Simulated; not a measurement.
# Ba3PN (model cell, started as antiperovskite): following an unstable mode, part 2 of 3

Which phase does Ba3PN (model cell, started as antiperovskite) fall into along its unstable mode, and how much energy does it gain?

DFT PBEsol, scalar-relativistic, plane waves, PAW; PAW set soft_1.

So far, highest frequency on the path or at a solved wavevector (cm⁻¹): step 2 (response at finite wavevector) 376. Also lowest frequency on the path (cm⁻¹): step 2 -227.

The structure was built from a prototype and need not be the compound's stable phase.

## (6) Relaxation from the frozen mode

Starting from the lowest point found, all atoms and the cell are let go, so that strain and other modes of the same symmetry can join in.

The input, input.yaml:

```yaml
crystal:
  lattice:
    - [5.3115276496, 0.0, 0.0]
    - [0.0, 5.3115276496, 0.0]
    - [0.0, 0.0, 5.3115276496]
  atoms:
    - { symbol: P, position: [0.0, 0.0015538858, 0.0015538858] }
    - { symbol: "N", position: [0.5, 0.5292879002, 0.5292879002] }
    - { symbol: Ba, position: [0.5, 0.4985604218, -0.000458609] }
    - { symbol: Ba, position: [0.5, -0.000458609, 0.4985604218] }
    - { symbol: Ba, position: [0.0, 0.4985604218, 0.4985604218] }
kpoints:
  mp_grid: { grid: [8, 8, 8] }
hamiltonian:
  xc: pbesol
  pseudopotentials: { kind: paw, paw: { folder: soft_1 }, xc_functional: pbe }
scf:
  occupations: { method: methfessel_paxton, width: 0.2 }
output:
  forces: true
  stress: true
  eigenvalues: true
  write_density: true
  write_potential: true
  elf: true
  volumetric_format: npy
relax:
  adjacent_minimum: "off"
  f_tol: 0.002
  max_steps: 120
  cell: { stress_tol: 0.03 }
```

On the command line:

```bash
$ dft run input.yaml --threads 4 --pin off --max-ram 16384MiB --backend cpu --events-out ev --progress --plain --runs-dir out
```

Numbers of over 12 decimals in the logs are rounded to 6 here.

Output:

```text
[...]
Crystal: 5 atoms, lattice volume = 149.851 Å³
Basis set: ecut = 420 eV, 2945 PW (Γ), exchange–correlation on 72×72×72 points (8 copies of the dense FFT grid, shifted against one another)
Bands: 25, of which v1, the nominal top of the filled ones, is band 20 counted from 1 (19 counted from 0)
Symmetry: 4 space group operations
[...]
k-points: 105 of 512 (time reversal used)
[...]
SCF iter   1: F=—  HF=-18710.716327 eV  |F-HF|=—  |Δ(HF+E_count)|=         —  Δρ=2.32e-2  dr2=1.90e0  ethr=3.10e-3  ⟨swp⟩=9.7  Hψ=32869  notcnv=0
[...]
SCF iter   8: F=-18710.291245 eV  HF=-18710.291245 eV  |F-HF|=3.45e-9  |Δ(HF+E_count)|=   6.75e-8  S|Δr|=    0.00e0  Δρ=2.05e-6  dr2=1.14e-8  ethr=2.50e-10  ⟨swp⟩=18.6  Hψ=26291  notcnv=0
SCF 1 converged in 8 iterations: F = -18710.291245 eV  dr2 = 1.14e-8
[...]
relax step   1: F+E_penalty+E_count = -18710.29124520 eV  Δ(F+E_penalty+E_count) = +0.000e0 eV  max|allowed force component| = 1.175e-1 eV/Å  Δτ_max = 0.0000 Å  P = -0.230 GPa  Ω = 149.851 Å³  (8 SCF iters, dr2 threshold 1.00e-7 eV, accepted)
Crystal: 5 atoms, lattice volume = 148.065 Å³
Basis set: ecut = 420 eV, 2897 PW (Γ), exchange–correlation on 72×72×72 points (8 copies of the dense FFT grid, shifted against one another)
Bands: 30, of which v1, the nominal top of the filled ones, is band 20 counted from 1 (19 counted from 0)
[...]
SCF iter   6: F=-18710.184733 eV  HF=-18710.184733 eV  |F-HF|=6.66e-9  |Δ(HF+E_count)|=   3.25e-6  S|Δr|=    0.00e0  Δρ=1.57e-5  dr2=4.84e-7  ethr=1.25e-9  ⟨swp⟩=15.6  Hψ=27090  notcnv=0
SCF 2 converged in 6 iterations: F = -18710.184733 eV  dr2 = 4.84e-7
relax step   2: F+E_penalty+E_count = -18710.18473309 eV  Δ(F+E_penalty+E_count) = +1.065e-1 eV  max|allowed force component| = 9.187e-1 eV/Å  Δτ_max = 0.1502 Å  P = -1.236 GPa  Ω = 148.065 Å³  energy of the carried Pulay correction = +7.098e-4 eV  (6 SCF iters, dr2 threshold 5.00e-7 eV, rejected (line search))
Crystal: 5 atoms, lattice volume = 148.523 Å³
Basis set: ecut = 420 eV, 2937 PW (Γ), exchange–correlation on 72×72×72 points (8 copies of the dense FFT grid, shifted against one another)
[...]
SCF iter  11: F=-18710.312766 eV  HF=-18710.312766 eV  |F-HF|=3.64e-12  |Δ(HF+E_count)|=  1.09e-11  S|Δr|=    0.00e0  Δρ=5.76e-8  dr2=1.03e-11  ethr=1.00e-12  ⟨swp⟩=9.9  Hψ=17519  notcnv=0
SCF 3 converged in 11 iterations: F = -18710.312766 eV  dr2 = 1.03e-11
[...]
relax step   3: F+E_penalty+E_count = -18710.31276574 eV  Δ(F+E_penalty+E_count) = -2.152e-2 eV  max|allowed force component| = 1.250e-1 eV/Å  Δτ_max = 0.0373 Å  P = -0.182 GPa  Ω = 148.523 Å³  energy of the carried Pulay correction = +5.271e-4 eV  (11 SCF iters, accepted)
[... from here on, the SCF cycles and remarks between the steps are left out ...]
relax step   4: F+E_penalty+E_count = -18710.32873579 eV  Δ(F+E_penalty+E_count) = -1.597e-2 eV  max|allowed force component| = 2.311e-1 eV/Å  Δτ_max = 0.0423 Å  P = -0.177 GPa  Ω = 147.586 Å³  energy of the carried Pulay correction = +9.015e-4 eV  (6 SCF iters, dr2 threshold 5.00e-7 eV, accepted)
relax step   5: F+E_penalty+E_count = -18710.35442269 eV  Δ(F+E_penalty+E_count) = -2.569e-2 eV  max|allowed force component| = 2.682e-1 eV/Å  Δτ_max = 0.1096 Å  P = +0.131 GPa  Ω = 145.507 Å³  energy of the carried Pulay correction = +1.742e-3 eV  (6 SCF iters, dr2 threshold 5.00e-7 eV, accepted)
relax step   6: F+E_penalty+E_count = -18710.37072671 eV  Δ(F+E_penalty+E_count) = -1.630e-2 eV  max|allowed force component| = 1.311e-1 eV/Å  Δτ_max = 0.0515 Å  P = +0.156 GPa  Ω = 146.281 Å³  energy of the carried Pulay correction = +1.428e-3 eV  (5 SCF iters, dr2 threshold 5.00e-7 eV, accepted)
relax step   7: F+E_penalty+E_count = -18710.38309411 eV  Δ(F+E_penalty+E_count) = -1.237e-2 eV  max|allowed force component| = 2.195e-2 eV/Å  Δτ_max = 0.0842 Å  P = +0.123 GPa  Ω = 147.926 Å³  energy of the carried Pulay correction = +7.654e-4 eV  (5 SCF iters, dr2 threshold 5.00e-7 eV, accepted)
relax step   8: F+E_penalty+E_count = -18710.38400079 eV  Δ(F+E_penalty+E_count) = -9.067e-4 eV  max|allowed force component| = 1.313e-2 eV/Å  Δτ_max = 0.0102 Å  P = -0.020 GPa  Ω = 148.567 Å³  energy of the carried Pulay correction = +5.094e-4 eV  (5 SCF iters, dr2 threshold 1.90e-7 eV, accepted)
relax step   9: F+E_penalty+E_count = -18710.38416779 eV  Δ(F+E_penalty+E_count) = -1.670e-4 eV  max|allowed force component| = 1.127e-2 eV/Å  Δτ_max = 0.0130 Å  P = +0.056 GPa  Ω = 148.562 Å³  energy of the carried Pulay correction = +5.116e-4 eV  (6 SCF iters, dr2 threshold 1.08e-8 eV, accepted)
relax step  10: F+E_penalty+E_count = -18710.38414194 eV  Δ(F+E_penalty+E_count) = +2.584e-5 eV  max|allowed force component| = 1.245e-2 eV/Å  Δτ_max = 0.0087 Å  P = +0.005 GPa  Ω = 148.794 Å³  energy of the carried Pulay correction = +4.191e-4 eV  (5 SCF iters, dr2 threshold 3.18e-8 eV, accepted)
relax step  11: F+E_penalty+E_count = -18710.38419321 eV  Δ(F+E_penalty+E_count) = -5.126e-5 eV  max|allowed force component| = 2.301e-3 eV/Å  Δτ_max = 0.0041 Å  P = +0.003 GPa  Ω = 148.801 Å³  energy of the carried Pulay correction = +4.162e-4 eV  (5 SCF iters, dr2 threshold 9.69e-9 eV, accepted)
relax step  12: F+E_penalty+E_count = -18710.38418748 eV  Δ(F+E_penalty+E_count) = +5.728e-6 eV  max|allowed force component| = 9.838e-4 eV/Å  Δτ_max = 0.0007 Å  P = -0.004 GPa  Ω = 148.821 Å³  energy of the carried Pulay correction = +4.084e-4 eV  (5 SCF iters, dr2 threshold 3.31e-10 eV, accepted)
relax step  13: F+E_penalty+E_count = -18710.38516349 eV  Δ(F+E_penalty+E_count) = -9.760e-4 eV  max|allowed force component| = 5.364e-4 eV/Å  Δτ_max = 0.0000 Å  P = -0.001 GPa  Ω = 148.821 Å³  stress off target by 3.59e-2 GPa  SCF on the basis re-selected at this cell (its energy is not comparable with the rows above)  (6 SCF iters)
relax step  14: F+E_penalty+E_count = -18710.38519180 eV  Δ(F+E_penalty+E_count) = -2.832e-5 eV  max|allowed force component| = 1.382e-3 eV/Å  Δτ_max = 0.0021 Å  P = -0.001 GPa  Ω = 148.826 Å³  energy of the carried Pulay correction = -1.977e-6 eV  (5 SCF iters, dr2 threshold 3.22e-9 eV, accepted)
[...]
SCF iter   6: F=-18710.385192 eV  HF=-18710.385192 eV  |F-HF|=7.28e-12  |Δ(HF+E_count)|=  7.28e-12  S|Δr|=    0.00e0  Δρ=3.66e-8  dr2=1.66e-12  ethr=1.00e-12  ⟨swp⟩=10.0  Hψ=15216  notcnv=0
SCF 15 converged in 6 iterations: F = -18710.385192 eV  dr2 = 1.66e-12
relax step  15: F+E_penalty+E_count = -18710.38519250 eV  Δ(F+E_penalty+E_count) = -6.985e-7 eV  max|allowed force component| = 1.387e-3 eV/Å  Δτ_max = 0.0000 Å  P = -0.001 GPa  Ω = 148.826 Å³  stress off target by 1.32e-2 GPa  SCF on the basis re-selected at this cell (its energy is not comparable with the rows above)  (6 SCF iters)
[...]
SCF converged after 6 iterations
[...]
Free energy (F): -18710.385192 eV
[...]
Internal energy: -18710.385810 eV  (E = F + TS)
E sigma→0 (E₀):  -18710.385347 eV
Entropy (-TS):   0.000618 eV (0.124 meV/atom)
Fermi energy:    8.737716 eV
[...]
--- Forces (eV/Å), atoms counted from 1 ---
  atom   1  P      0.00000000    -0.00028581    -0.00028581
  atom   2  N      0.00000000     0.00011595     0.00011595
  atom   3  Ba    -0.00000000    -0.00044521    -0.00077150
  atom   4  Ba    -0.00000000    -0.00077150    -0.00044521
  atom   5  Ba     0.00000000     0.00138680     0.00138680
  max |Σ_I F_I| component: 2.28e-7 eV/Å
--- Stress (GPa, compression-positive) ---
       -0.011874       0.000000       0.000000
        0.000000       0.003847       0.009364
        0.000000       0.009364       0.003847
  P = ⅓ Tr σ = -0.0014 GPa (-0.014 kbar)
--- Band table (eV; the first three rows and the last of 105) ---
  k-point 0: bands = [... 16 lower, 7.4843, 8.0087, 8.1663, 8.4364, 8.9380, 9.3178, 9.3448, 9.6368, ... 6 higher]
  k-point 1: bands = [... 16 lower, 7.4316, 7.9039, 8.1018, 8.3220, 9.0894, 9.3479, 9.4355, 9.9237, ... 6 higher]
  k-point 2: bands = [... 16 lower, 7.4357, 7.6658, 7.9782, 8.2109, 9.3482, 9.6635, 9.7194, 10.4718, ... 6 higher]
  k-point 104: bands = [... 16 lower, 6.2974, 7.7232, 7.7237, 7.7978, 10.2028, 10.5835, 10.6140, 10.6394, ... 6 higher]
--- Relaxed structure (13 steps of the walk, 12 accepted, 2 SCFs on fresh bases) ---
  F+E_penalty+E_count = -18710.38519250 eV   max|allowed force component| = 1.387e-3 eV/Å   (the final SCF, on the basis selected at the relaxed cell)
  cell:  # Å, volume = 148.8264 Å³
    - [5.080966, 0, 0]
    - [0, 5.414427, 0.158279]
    - [0, 0.158279, 5.414427]
  atoms:
    - { symbol: P, position: [0, 0.039227, 0.039227] }
    - { symbol: N, position: [0.5, 0.541439, 0.541439] }
    - { symbol: Ba, position: [0.5, 0.484301, -0.00545734] }
    - { symbol: Ba, position: [0.5, -0.00545734, 0.484301] }
    - { symbol: Ba, position: [0, 0.467995, 0.467995] }
```

Elapsed: 2.8 min, on 4 threads of Arm Neoverse V2, shared host; peak memory 0.72 GiB.

The steps of the relaxation:

```csv
step,energy less that of the first step (eV),largest force component (eV/Å),pressure (GPa),volume (Å³)
1,0.0000,0.1175,-0.23,149.85
2,0.1065,0.9187,-1.24,148.07
3,-0.0215,0.1250,-0.18,148.52
4,-0.0375,0.2311,-0.18,147.59
5,-0.0632,0.2682,0.13,145.51
6,-0.0795,0.1311,0.16,146.28
7,-0.0918,0.0220,0.12,147.93
8,-0.0928,0.0131,-0.02,148.57
9,-0.0929,0.0113,0.06,148.56
10,-0.0929,0.0124,0.00,148.79
11,-0.0929,0.0023,0.00,148.80
12,-0.0929,0.0010,0.00,148.82
13*,-0.0939,0.0005,0.00,148.82
14,-0.0939,0.0014,0.00,148.83
15*,-0.0939,0.0014,0.00,148.83
```

Relaxation steps marked * repeat the geometry before them on a plane-wave basis chosen anew for their cell, so energy and pressure can jump there. Relaxation step 2 was tried and not accepted.

Forces are held to the 4 operations that the run works with; a distortion that breaks them can't arise in this run.

```csv
"conventional cell, symmetrised",before,after,change
a (Å),5.312,5.081,-4.3 %
b (Å),7.512,7.433,-1.0 %
c (Å),7.512,7.881,+4.9 %
volume (Å³/atom),29.97,29.77,-0.7 %
```

The atoms that moved most (Å, as changes of fractional coordinates times the final cell):

```csv
atom,dx,dy,dz,length
P1,0.000,0.210,0.210,0.297
Ba5,0.000,-0.170,-0.170,0.241
N2,0.000,0.068,0.068,0.096
Ba4,0.000,-0.029,-0.078,0.083
Ba3,0.000,-0.078,-0.029,0.083
```

The relaxed structure:

```xyz
5
Lattice="5.0810 0.0000 0.0000 0.0000 5.4144 0.1583 0.0000 0.1583 5.4144" Properties=species:S:1:pos:R:3 pbc="T T T"
P     0.0000    0.2186    0.2186
N     2.5405    3.0173    3.0173
Ba    2.5405    2.6213    0.0471
Ba    2.5405    0.0471    2.6213
Ba    0.0000    2.6080    2.6080
```

Numbers from this step:

```yaml
pressure: -0.001394 GPa
volume_per_atom: 29.77 Å³
gap_on_the_k_mesh: 0.5016 eV
```

Electrostatic potential energy in the bc plane at fractional x = 0.500, with atoms of N and Ba within 0.2 Å of it. With pseudopotentials it is smooth inside the atoms' cores, unlike the true potential.

Ten even steps from '0' (-57 eV) to '9' (11 eV), each cell a mean:
```
999974100379999
999986423589999
999998777899999
899999999999998
678999977899876
137899832589742
015899831388620
014899965799620
236899999999852
678999999999986
899999889999999
999987656899999
999985212589999
999973000379999
```
Columns run along b (5.4 Å; values clipped at the 3rd and 97th percentile), rows up along c (5.4 Å). Atoms in or near the plane, at fractional coordinates: N at (0.54, 0.54), Ba at (0.48, 0.99), Ba at (0.99, 0.48).

Valence density in the bc plane at fractional x = 0.500, with atoms of N and Ba within 0.2 Å of it. It is the smooth field of the valence electrons, not physical close to the nuclei.

Ten even steps from '0' (0.0 e/Å³) to '9' (3.4 e/Å³), each cell a mean:
```
000013312310000
000002333210000
000000121100000
000000011000000
210000134210012
332000389621133
133100389721232
133100146411232
332000011100133
210000000000012
000000000000000
000001222100000
000013333210000
000013212310000
```
Columns run along b (5.4 Å), rows up along c (5.4 Å). Atoms in or near the plane, at fractional coordinates: N at (0.54, 0.54), Ba at (0.48, 0.99), Ba at (0.99, 0.48).

ELF in the bc plane at fractional x = 0.500, with atoms of N and Ba within 0.2 Å of it. It is the smooth field of the valence electrons, not physical close to the nuclei.

Ten even steps from '0' (0.01) to '9' (0.85), each cell a mean:
```
000289403993000
000159988961000
000014565420000
531012234431035
985126899972389
798327974883597
059526962773670
059614898973781
799512578852698
996200123331379
431013443100023
000048999730000
000279858972000
000389202994000
```
Columns run along b (5.4 Å), rows up along c (5.4 Å). Atoms in or near the plane, at fractional coordinates: N at (0.54, 0.54), Ba at (0.48, 0.99), Ba at (0.99, 0.48).

The distorted start has space group Amm2; the relaxation ends in Amm2.

## (7) The new phase in its own primitive cell

The relaxed structure is symmetrised, reduced to its primitive cell and relaxed tightly, as its phonons need.

The input, input.yaml:

```yaml
crystal:
  lattice:
    - [5.0809660061, 0.0, 0.0]
    - [0.0, 3.7166581139, 3.9404986023]
    - [0.0, -3.7166581139, 3.9404986023]
  atoms:
    - { symbol: P, position: [0.0, 0.0392266032, 0.0392266032] }
    - { symbol: "N", position: [0.5, 0.5414388535, 0.5414388535] }
    - { symbol: Ba, position: [0.5, 0.4843006585, 0.9945426639] }
    - { symbol: Ba, position: [0.5, 0.9945426639, 0.4843006585] }
    - { symbol: Ba, position: [0.0, 0.4679952415, 0.4679952415] }
kpoints:
  mp_grid: { grid: [6, 6, 6] }
hamiltonian:
  xc: pbesol
  pseudopotentials: { kind: paw, paw: { folder: soft_1 }, xc_functional: pbe }
scf:
  occupations: { method: fixed }
output:
  forces: true
  stress: true
  eigenvalues: true
relax:
  adjacent_minimum: "off"
  f_tol: 0.001
  max_steps: 60
  cell: { stress_tol: 0.01 }
```

Output:

```text
[...]
Crystal: 5 atoms, lattice volume = 148.826 Å³
Basis set: ecut = 420 eV, 2901 PW (Γ), exchange–correlation on 72×80×80 points (8 copies of the dense FFT grid, shifted against one another)
Bands: 25, of which v1, the nominal top of the filled ones, is band 20 counted from 1 (19 counted from 0)
Symmetry: 4 space group operations
[...]
k-points: 52 of 216 (time reversal used)
[...]
cell:  # Å, volume = 148.8242 Å³
    - [5.079533, 0, 0]
    - [0, 3.716003, 3.942246]
    - [0, -3.716003, 3.942246]
  atoms:
    - { symbol: P, position: [0, 0.039326, 0.039326] }
    - { symbol: N, position: [0.5, 0.541463, 0.541463] }
    - { symbol: Ba, position: [0.5, 0.484264, 0.994518] }
    - { symbol: Ba, position: [0.5, 0.994518, 0.484264] }
    - { symbol: Ba, position: [0, 0.467933, 0.467933] }
[key lines of the parts left out:]
SCF converged after 8 iterations
Free energy (F): -18710.385019 eV
Fermi energy:    8.433641 eV
P = ⅓ Tr σ = -0.0004 GPa (-0.004 kbar)
```

Run time: 24 s. Hardware: 4 threads; peak memory 0.53 GiB.

Little changed from the start: no atom moved by 0.005 Å and no cell edge by 0.1 %.

Numbers from this step:

* pressure: -3.93e-4 GPa
* gap on the k-mesh: 0.5049 eV
* volume per atom: 29.76 Å³
* direct gap on mesh: 0.5049 eV

The largest force component left is 0.80 meV/Å and the pressure is 0.000 GPa, within the tolerances set. The cell now holds 29.76 Å³/atom.

[end of part 2 of 3]

[Logs are printed without paths, hosts, clocks, repeated set-up lines and the standing remarks that a program may print on its own settings, such as how far it seeks lower states.]

[Hosts, paths, dates, database ids (printed as entryN), source tags and the programs' standing remarks are cut or masked in the printed files.]
